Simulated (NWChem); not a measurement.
Species: CH6AlClSi; SMILES [CH3][Al]([SiH3])[Cl]

Computed with NWChem. Pople sets run with spherical d functions. STO-3G and 3-21G are far too small for this property and stand as cheap habits. All runs use the structure optimised with PBE-D3(BJ)/def2-SVP. Field at 589 nm.

Question: Among these, which level gives the lowest value of “isotropic polarisability (bohr³)”?
A. B3LYP/STO-3G
B. B3LYP/def2-SVP
C. B3LYP/aug-cc-pVDZ
D. B3LYP/def2-SVPD

Answer: A, B3LYP/STO-3G. Values: B3LYP/STO-3G 37.3; B3LYP/def2-SVP 76.3; B3LYP/def2-SVPD 92.5; B3LYP/aug-cc-pVDZ 93.8
